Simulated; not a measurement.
Related cells compared by their work function (top / bottom face where they differ).

Cell A: a slab of TiN (rock salt, Fm-3m) cut along (100), 14 atoms, square cell of 3.00 Å (9.0 Å²), symmetry P4/mmm within 0.02 Å, 12.9 Å thick under 16 Å of vacuum, in-plane vectors held at the crystal's; planes from bottom to top: TiN × 7; all atoms within 0.5 Å of the crystal's sites, in a cell too small to show a reconstruction; partly filled levels (a metallic host or states in the gap) with PBE; spin state with PBE: no moments, k-point mesh 10×10×1.
```yaml
crystal:
  lattice:
    - [3.00299, 0.00000, 0.00000]
    - [0.00000, 3.00299, 0.00000]
    - [0.00000, 0.00000, 28.74062]
  atoms:
    - { symbol: Ti, position: [0.00000, 0.00000, 0.28220] }
    - { symbol: N, position: [0.50000, 0.50000, 0.27619] }
    - { symbol: Ti, position: [0.50000, 0.50000, 0.35235] }
    - { symbol: N, position: [0.00000, 0.00000, 0.35175] }
    - { symbol: Ti, position: [0.00000, 0.00000, 0.42594] }
    - { symbol: N, position: [0.50000, 0.50000, 0.42620] }
    - { symbol: Ti, position: [0.50000, 0.50000, 0.50000] }
    - { symbol: N, position: [0.00000, 0.00000, 0.50000] }
    - { symbol: Ti, position: [0.00000, 0.00000, 0.57406] }
    - { symbol: N, position: [0.50000, 0.50000, 0.57380] }
    - { symbol: Ti, position: [0.50000, 0.50000, 0.64765] }
    - { symbol: N, position: [0.00000, 0.00000, 0.64825] }
    - { symbol: Ti, position: [0.00000, 0.00000, 0.71780] }
    - { symbol: N, position: [0.50000, 0.50000, 0.72381] }
```

Cell B: a slab of TiN (rock salt, Fm-3m) cut along (111), 13 atoms, hexagonal cell of 3.00 Å (7.8 Å²), symmetry P-3m1 within 0.02 Å, 14.5 Å thick under 16 Å of vacuum, in-plane vectors held at the crystal's; planes from bottom to top: Ti | N | Ti | N | Ti | N | Ti | N | Ti | N | Ti | N | Ti; all atoms within 0.5 Å of the crystal's sites, in a cell too small to show a reconstruction; partly filled levels (a metallic host or states in the gap) with PBE; spin state with PBE: parallel moments, net moment 1.0 μB a cell, k-point mesh 11×11×1.
```
CELL_PARAMETERS angstrom
      3.00299     0.00000     0.00000
      1.50150     2.60067     0.00000
      0.00000     0.00000    30.71160
ATOMIC_POSITIONS crystal
  Ti 0.99647 0.00557 0.26382
  N  0.66314 0.67226 0.29941
  Ti 0.32980 0.33901 0.33976
  N  0.99645 0.00575 0.38048
  Ti 0.66315 0.67247 0.42076
  N  0.32979 0.33923 0.45994
  Ti 0.99645 0.00602 0.50020
  N  0.66316 0.67269 0.54046
  Ti 0.32987 0.33933 0.57964
  N  0.99654 0.00614 0.61992
  Ti 0.66320 0.67287 0.66065
  N  0.32988 0.33959 0.70100
  Ti 0.99655 0.00630 0.73659
```

Cell C: a slab of TiN (rock salt, Fm-3m) cut along (111), 13 atoms, hexagonal cell of 3.00 Å (7.8 Å²), symmetry P-3m1 within 0.02 Å, 14.3 Å thick under 16 Å of vacuum, in-plane vectors held at the crystal's; planes from bottom to top: N | Ti | N | Ti | N | Ti | N | Ti | N | Ti | N | Ti | N; all atoms within 0.5 Å of the crystal's sites, in a cell too small to show a reconstruction; partly filled levels (a metallic host or states in the gap) with PBE; spin state with PBE: no moments, k-point mesh 11×11×1.
```
CELL_PARAMETERS angstrom
      3.00299     0.00000     0.00000
      1.50150     2.60067     0.00000
      0.00000     0.00000    30.71160
ATOMIC_POSITIONS crystal
  N  0.00000 0.00000 0.26736
  Ti 0.66667 0.66667 0.29246
  N  0.33333 0.33333 0.34266
  Ti 0.00000 0.00000 0.37950
  N  0.66667 0.66667 0.42002
  Ti 0.33333 0.33333 0.45988
  N  0.00000 0.00000 0.50000
  Ti 0.66667 0.66667 0.54012
  N  0.33333 0.33333 0.57998
  Ti 0.00000 0.00000 0.62050
  N  0.66667 0.66667 0.65734
  Ti 0.33333 0.33333 0.70754
  N  0.00000 0.00000 0.73264
```

Plane-wave PAW calculations with the program, its PAW set soft_1, cutoff 420 eV. The structures are at rest with PBE, within the held lattices. Neutral cells; Fermi-Dirac smearing of at most 0.05 eV in the solids, energies taken to zero width. No structure search was made; lower ones may exist. Spin states are those reached from the starting moments, not proven ground states. Values are for these cell sizes. A dispersion term ran beside these levels; it doesn't touch the electrons. Vacuum level less Fermi level; the slabs are metallic.

### Question
Predict the work function (top / bottom face where they differ) (eV) of each cell with PBE.

### Answer
```json
[
 {"cell": "A", "PBE": "2.88"},
 {"cell": "B", "PBE": "4.55"},
 {"cell": "C", "PBE": "6.79"}
]
```

With PBE the top face's value is lowest for A and highest for C.
